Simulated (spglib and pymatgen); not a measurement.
The cell below is in an arbitrary setting: basis, origin, orientation and order of atoms are not standard.

```yaml
crystal:
  lattice:
    - [-8.78683, -4.86008, 6.47512]
    - [8.15684, -3.02106, -13.24543]
    - [2.27922, -0.79616, 2.49535]
  atoms:
    - { symbol: O, position: [0.47982, 0.95881, 0.21269] }
    - { symbol: O, position: [0.80055, 0.18359, 0.93747] }
    - { symbol: O, position: [0.76077, 0.54692, 0.80080] }
    - { symbol: O, position: [0.77557, 0.39202, 0.14590] }
    - { symbol: O, position: [0.93047, 0.04692, 0.30080] }
    - { symbol: O, position: [0.37231, 0.25535, 0.50923] }
    - { symbol: O, position: [0.60587, 0.89202, 0.64590] }
    - { symbol: O, position: [0.38056, 0.60180, 0.35568] }
    - { symbol: O, position: [0.15578, 0.33714, 0.59102] }
    - { symbol: O, position: [0.73579, 0.75535, 0.00923] }
    - { symbol: O, position: [0.03520, 0.45881, 0.71269] }
    - { symbol: O, position: [0.16403, 0.68359, 0.43747] }
    - { symbol: O, position: [0.05652, 0.98013, 0.73401] }
    - { symbol: O, position: [0.42044, 0.10180, 0.85568] }
    - { symbol: O, position: [0.11590, 0.83714, 0.09102] }
    - { symbol: O, position: [0.50114, 0.48013, 0.23401] }
    - { symbol: Sr, position: [0.17558, 0.21979, 0.97367] }
    - { symbol: Sr, position: [0.67494, 0.21915, 0.47303] }
    - { symbol: Sr, position: [0.36076, 0.71915, 0.97303] }
    - { symbol: Sr, position: [0.86140, 0.71979, 0.47367] }
    - { symbol: Yb, position: [0.45304, 0.54561, 0.79949] }
    - { symbol: Yb, position: [0.57785, 0.38437, 0.13825] }
    - { symbol: Yb, position: [0.95849, 0.55457, 0.80845] }
    - { symbol: Yb, position: [0.23558, 0.04561, 0.29949] }
    - { symbol: Yb, position: [0.08330, 0.39333, 0.14721] }
    - { symbol: Yb, position: [0.30076, 0.89333, 0.64721] }
    - { symbol: Yb, position: [0.74805, 0.05457, 0.30845] }
    - { symbol: Yb, position: [0.78829, 0.88437, 0.63825] }
```

Problem. Reduce this cell to its standard setting and name the space group.

Solution. Orthorhombic, point group mmm, Pearson symbol oP28; the primitive cell holds 28 atoms. Sites, in one of the equivalent choices of origin:

Space group Pnma (No. 62); a = 9.8128 Å, b = 3.4721 Å, c = 11.9480 Å, α = β = γ = 90.00°

| atom | site | symmetry | x | y | z |
|---|---|---|---|---|---|
| Sr | 4c | .m. | 0.2497 | 0.2500 | 0.6571 |
| Yb | 4c | .m. | 0.0761 | 0.2500 | 0.3913 |
| Yb | 4c | .m. | 0.0851 | 0.2500 | 0.8948 |
| O | 4c | .m. | 0.0775 | 0.2500 | 0.0848 |
| O | 4c | .m. | 0.0107 | 0.7500 | 0.2777 |
| O | 4c | .m. | 0.3677 | 0.2500 | 0.0199 |
| O | 4c | .m. | 0.2859 | 0.2500 | 0.3183 |

Structure: Materials Project mp-20248, relaxed with DFT. By spglib and pymatgen, symprec 0.01 Å.
